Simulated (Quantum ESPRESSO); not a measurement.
Rb₂LiYBr₆ (Fm-3m) under strain

```xyz
10
Lattice="0.0000 5.5504 5.5504 5.5504 0.0000 5.5504 5.5504 5.5504 0.0000" Properties=species:S:1:pos:R:3 pbc="T T T"
Rb     8.3255     8.3255     8.3255
Rb     2.7752     2.7752     2.7752
Li     5.5504     5.5504     5.5504
Y      0.0000     0.0000     0.0000
Br     2.7955     5.5504     5.5504
Br     8.3052     5.5504     5.5504
Br     5.5504     2.7955     5.5504
Br     5.5504     8.3052     5.5504
Br     5.5504     5.5504     2.7955
Br     5.5504     5.5504     8.3052
```
The geometry is a computed Materials Project entry, not a measured one. It is Rb2LiYBr6 in Fm-3m; whether this form has been observed was not checked. Stability against distortions was not tested. The run has no spin polarisation.

Isotropic strain: all lattice vectors are scaled together, so the volume changes by about three times as much; fractional positions kept.

Method: field gradients by the PAW reconstruction of the field gradient on a scalar-relativistic PBE ground state (a modified build of Quantum ESPRESSO, JTH datasets), 20 Ha, k-mesh 4×4×4 through Γ. Values are those of the named site's first atom. Cores are frozen. Against all-electron runs on small test molecules, this scheme's |Vzz| missed by +6 % on Li, −5 % on Br. Rb, Y had no test against all-electron runs. Static lattice: thermal averaging is not included.

Unchanged cell: Vzz Br (a.u.) = 1.123.

### Question
How do these values move along the path (lattice scale factor: 0.98, 1.02)?

### Answer
```
lattice scale factor  Vzz Br (a.u.)
--------------------  -------------
0.98                          0.952
1                             1.123
1.02                          1.282
```
